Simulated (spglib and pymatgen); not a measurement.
```cif
data_Mg8O18Sb4
_chemical_formula_sum 'Mg8 Sb4 O18'
_space_group_name_H-M_alt 'P-1'
_space_group_IT_number 2
_space_group_name_Hall '-P 1'
_cell_length_a 5.17879
_cell_length_b 5.56316
_cell_length_c 11.70702
_cell_angle_alpha 98.163
_cell_angle_beta 102.739
_cell_angle_gamma 90.744
loop_
_atom_site_label
_atom_site_type_symbol
_atom_site_symmetry_multiplicity
_atom_site_Wyckoff_symbol
_atom_site_fract_x
_atom_site_fract_y
_atom_site_fract_z
_atom_site_occupancy
Mg1 Mg 2 i 0.22480 0.48410 0.42030 1
Mg2 Mg 2 i 0.61670 0.32990 0.23010 1
Mg3 Mg 2 i 0.53700 0.84360 0.09670 1
Mg4 Mg 2 i 0.11180 0.82960 0.23280 1
Sb1 Sb 2 i 0.71440 0.03060 0.42700 1
Sb2 Sb 2 i 0.05660 0.35020 0.10620 1
O1 O 2 i 0.27520 0.09380 0.16640 1
O2 O 2 i 0.57490 0.34880 0.40380 1
O3 O 2 i 0.01690 0.51700 0.73670 1
O4 O 2 i 0.06380 0.22870 0.50250 1
O5 O 2 i 0.21970 0.02300 0.72810 1
O6 O 2 i 0.70810 0.18130 0.06720 1
O7 O 2 i 0.63970 0.13510 0.59580 1
O8 O 2 i 0.12220 0.32790 0.94200 1
O9 O 2 i 0.37250 0.58130 0.16580 1
```

Task: Decompose the zone-centre vibrations into irreducible representations and say which are IR or Raman active.

Result: Point group -1, 30 atoms in the primitive cell, 90 modes. Γ = 45Ag + 45Au. Acoustic: 3Au. IR active: 42Au. Raman active: 45Ag. Silent: none. (Labels as in phonopy's character tables, standard setting.)

Task: Can this crystal be polar, piezoelectric or chiral, and how many independent tensor components has it?

Result: 
```
Item                                                                                                                                                Result
------------------------  --------------------------------------------------------------------------------------------------------------------------------
Point group                                                                                                                                             -1
Centre of inversion                                                                                                                                    yes
Chiral (Sohncke) group                                                                                                                                  no
Spontaneous polarisation                                                                                                                         forbidden
Dielectric tensor                                                                                     6 independent; non-zero ε11, ε22, ε33, ε23, ε13, ε12
Piezoelectric tensor                                                                                                                              all zero
Elastic tensor            21 independent; non-zero C11, C12, C13, C14, C15, C16, C22, C23, C24, C25, C26, C33, C34, C35, C36, C44, C45, C46, C55, C56, C66
```

(Cartesian frame: a along x, b in the xy plane; Voigt indices.)

Structure: Materials Project mp-676305, relaxed with DFT. By spglib and pymatgen, symprec 0.01 Å.
